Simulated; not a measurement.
## Several settings converged on Mo (Im-3m, 1 atom in the cell)

```
Mo
1.0
   -1.56713     1.56713     1.56713
    1.56713    -1.56713     1.56713
    1.56713     1.56713    -1.56713
Mo
1
Direct
  0.00000   0.00000   0.00000
```

Base method: LDA (PW92), PAW files made with PBE (plane waves).

Base settings: basis.ecutwfc = 30.9 Ry; kpoints.mp_grid.grid = 15 15 15; hamiltonian.xc = lda; hamiltonian.pseudopotentials = {kind: paw} (the program's default PAW files); scf.occupations.method = fermi_dirac; scf.occupations.width = 0.0073 Ry.

**The width of Gaussian smearing**

In this ladder: kpoints.mp_grid.grid = 24 24 24; scf.occupations.method = gaussian.

Narrow widths need finer meshes than wide ones, so the last steps can hold mesh noise.

```tsv
scf.occupations.width	free energy less the last step's (meV/atom)	energy extrapolated to zero width less the last step's (meV/atom)
0.0735 Ry	-173.00	15.57
0.0367 Ry	-40.29	0.53
0.022 Ry	-14.25	-0.36
0.0147 Ry	-6.28	-0.29
0.0073 Ry	-1.31	-0.09
0.0037 Ry	0.00	0.00
```

Widest scf.occupations.width that holds the free energy within 5 meV/atom of the last step, with all finer ones: 0.0073 Ry; the step before is off by 6.3 meV/atom.

Widest scf.occupations.width that holds the energy extrapolated to zero width within 2 meV/atom of the last step, with all finer ones: 0.0367 Ry; the step before is off by 16 meV/atom.

The extrapolation to zero width removes most of the smearing's effect on the energy.

**The width of cold smearing**

In this ladder: kpoints.mp_grid.grid = 24 24 24; scf.occupations.method = cold.

Narrow widths need finer meshes than wide ones, so the last steps can hold mesh noise.

| scf.occupations.width | free energy less the last step's (meV/atom) |
|---|---|
| 0.0367 Ry | -4.07 |
| 0.022 Ry | -2.38 |
| 0.0147 Ry | -1.35 |
| 0.0073 Ry | -0.29 |
| 0.0037 Ry | 0.00 |

Widest scf.occupations.width that holds the free energy within 2 meV/atom of the last step, with all finer ones: 0.0147 Ry; the step before is off by 2.4 meV/atom.

On the base run: the starting cell has typed, rounded lattice constants, without a prior relaxation at this level. Its lattice was rescaled by up to half a per cent. Spin polarisation is off. In the base run, with a pressure of about -6 GPa the cell is away from its equilibrium volume at this level.

Keys are those of the program.
